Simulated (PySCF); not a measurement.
Gas-phase reaction: 4 Si + Si2H6 → 6 SiH

Energies from PySCF, thermal terms from the rigid-rotor harmonic-oscillator model, ideal gas at 1 bar. † marks an energy on the PBE0/def2-TZVP geometry and frequencies; other levels use their own. 6-31G* has spherical d functions here. Open shells (unrestricted): Si (multiplicity 3), SiH (multiplicity 2); the rest are closed-shell singlets. Spin-orbit splitting is ignored; it lowers the true energy and changes the entropy of Si, SiH. B3LYP is the form with VWN-RPA correlation.

r2SCAN/def2-TZVP† gives ΔH°(298 K) = 375 kJ.

**Question.** What do B3LYP/6-31G*, LDA/def2-TZVP†, ωB97M-V/def2-TZVP† give?

**Answer.** B3LYP/6-31G*: 316 kJ; LDA/def2-TZVP†: 365 kJ; ωB97M-V/def2-TZVP†: 321 kJ. For scale, ΔH°(298 K) is 375 kJ at this level, 321 kJ at ωB97M-V/def2-TZVP†, and runs from 271 to 410 kJ over the 19 levels computed.
